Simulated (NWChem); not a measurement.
Species: CH8OSi2; SMILES [SiH3]CO[SiH3]

```xyz
12

Si     0.1595    -2.2175    -0.2878
C     -0.2669    -0.5378     0.5065
O      0.2584     0.5049    -0.3257
Si     0.0814     2.1084     0.0876
H     -0.3932    -3.3092     0.5640
H     -0.4393    -2.3077    -1.6446
H      1.6336    -2.3763    -0.3864
H     -1.3583    -0.4371     0.6157
H      0.1600    -0.4806     1.5204
H      0.7191     2.4005     1.4046
H      0.7424     2.8946    -0.9806
H     -1.3584     2.4883     0.1825
```
Atoms are numbered in this order, from 1.

Results from NWChem. Pople sets run with spherical d functions. Coordinates come from a B3LYP/6-31G* (spherical d) optimisation. Level: M06-2X/6-31G* with SMD (1 M gas to 1 M solution), gas-phase geometry. Reactions with the solvent are ignored.

Task: Order these by “dipole in solution (D)”, lowest first: ethylene glycol; N,N-dimethylformamide; 1,4-dioxane.

Result: 1,4-dioxane (1.49), N,N-dimethylformamide (1.73), ethylene glycol (1.85)
